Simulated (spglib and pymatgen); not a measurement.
# K7(FeTe2)4: one structure

A powder of K7(FeTe2)4 is tetragonal.

Simulated powder pattern, Fe Kα, λ = 1.93735 Å (kinematic, ideal powder, no thermal factors, no anomalous dispersion; the 18 strongest lines at most, above 1 %, up to 2θ = 90°):

```tsv
2θ (°)	I/Imax (%)
12.86	60
15.71	50
18.22	15
25.88	29
31.81	44
33.06	26
35.69	14
36.83	100
36.93	56
48.57	13
49.52	13
56.71	35
57.51	18
58.27	13
60.64	15
62.40	21
66.47	15
71.15	12
```

Task: Assign Miller indices and find the cell.

Result: Centring P, a = b = 12.233 Å, c = 8.698 Å, α = β = γ = 90.00°. Lines: 12.86° (110), 15.71° (101), 18.22° (200), 25.88° (220), 31.81° (311), 33.06° (212), 35.69° (321), 36.83° (222), 36.93° (400), 48.57° (431)+(501), 49.52° (511), 56.71° (531), 57.51° (522), 58.27° (423), 60.64° (304), 62.40° (433)+(503), 66.47° (622), 71.15° (641). The structure behind the pattern has space group P4₂/nmc, origin choice 1 (No. 137); the lines alone need not fix it.

The structure is the DFT-relaxed one (GGA, GGA+U or r2SCAN) of Materials Project entry mp-1194770. By spglib and pymatgen, symprec 0.01 Å.
